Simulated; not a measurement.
Species: AlF, charge 0, multiplicity 1. SMILES: [F][Al]
Geometry: optimised at B3LYP-D3(BJ)/def2-TZVP.

Quantity: vertical ionisation energy (to the doublet state of charge +1; each state is the SCF solution reached for its spin), in eV. Cores are frozen in the correlated levels unless marked. UHF or UKS for open shells. No spin-orbit coupling. No relativistic terms. CBS(X,Y): correlation extrapolated as X^-3; Hartree-Fock from the larger set.

| level | program | vertical ionisation energy (eV) |
|---|---|---|
| SVWN5/def2-TZVPD | unnamed code | 9.81 |
| B3LYP/def2-TZVPD | unnamed code | 9.80 |
| wB97M-V/def2-TZVPD | unnamed code | 9.80 |
| wB97X-V/def2-TZVPD | unnamed code | ___ |
| CCSD/aug-cc-pV(D+d)Z | unnamed code | ___ |
| CCSD/def2-TZVPPD | unnamed code | 9.67 |
| CCSD/aug-cc-pV(Q+d)Z | unnamed code | ___ |
| CCSD(T)/CBS(aug-cc-pV(T+d)Z,aug-cc-pV(Q+d)Z) | unnamed code | ___ |

Complete the blanks.


- wB97X-V/def2-TZVPD, vertical ionisation energy (eV): 9.70
- CCSD/aug-cc-pV(D+d)Z, vertical ionisation energy (eV): 9.65
- CCSD/aug-cc-pV(Q+d)Z, vertical ionisation energy (eV): 9.68
- CCSD(T)/CBS(aug-cc-pV(T+d)Z,aug-cc-pV(Q+d)Z), vertical ionisation energy (eV): 9.71
